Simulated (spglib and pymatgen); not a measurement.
## LaTlCd: a form to analyse

Space group P6₃/mmc (No. 194); a = b = 4.999 Å, c = 7.864 Å, α = β = 90.00°, γ = 120.00°

```csv
atom,site,symmetry,x,y,z
La,2a,-3m.,0.0000,0.0000,0.0000
Tl,2d,-6m2,0.6667,0.3333,0.2500
Cd,2c,-6m2,0.3333,0.6667,0.2500
```

### Question
Which reflections appear in the electron diffraction pattern down [112]?

### Answer
one of each Friedel pair, out to 0.96 1/Å (kinematic intensities, thin crystal, no double diffraction; above 0.5 % of the strongest):

```tsv
hkl	g (1/Å)	d (Å)	I (%)
1 -1 0	0.231	4.329	4.2
2 0 -1	0.479	2.087	1.4
0 2 -1	0.479	2.087	1.4
3 -1 -1	0.624	1.602	0.9
1 -3 1	0.624	1.602	0.9
3 -3 0	0.693	1.443	100
2 2 -2	0.840	1.191	7.9
3 1 -2	0.871	1.148	26
1 3 -2	0.871	1.148	26
4 0 -2	0.958	1.043	21
0 4 -2	0.958	1.043	21
```

Coordinates from mp-1018753 of the Materials Project (computed, not measured). By spglib and pymatgen, symprec 0.01 Å.
